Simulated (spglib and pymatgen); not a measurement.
Space group Pm-3m (No. 221); a = b = c = 3.817 Å, α = β = γ = 90.00°

```tsv
atom	site	symmetry	x	y	z
La	1b	m-3m	0.5000	0.5000	0.5000
Co	1a	m-3m	0.0000	0.0000	0.0000
O	3d	4/mm.m	0.0000	0.0000	0.5000
```

What layers does a cut along (001) meet, and what is the surface unit cell?

Surface mesh 3.817 Å × 3.817 Å, angle 90.0°, area 14.57 Å². The stacking repeats (up to a lateral shift) every 3.817 Å. Layers (atoms within 0.1 Å grouped), per mesh:

```csv
layer,height (Å),atoms,formal charge,gap to next (Å)
1,0.00,Co O2,-1,1.91
2,1.91,La O,+1,1.91
```

With formal charges La +3, Co +3, O -2: every repeat unit of whole layers carries a dipole, Tasker type III (polar); the ideal cut needs charge compensation.

Coordinates from mp-573180 of the Materials Project (computed, not measured). (spglib and pymatgen; tolerance 0.01 Å.)
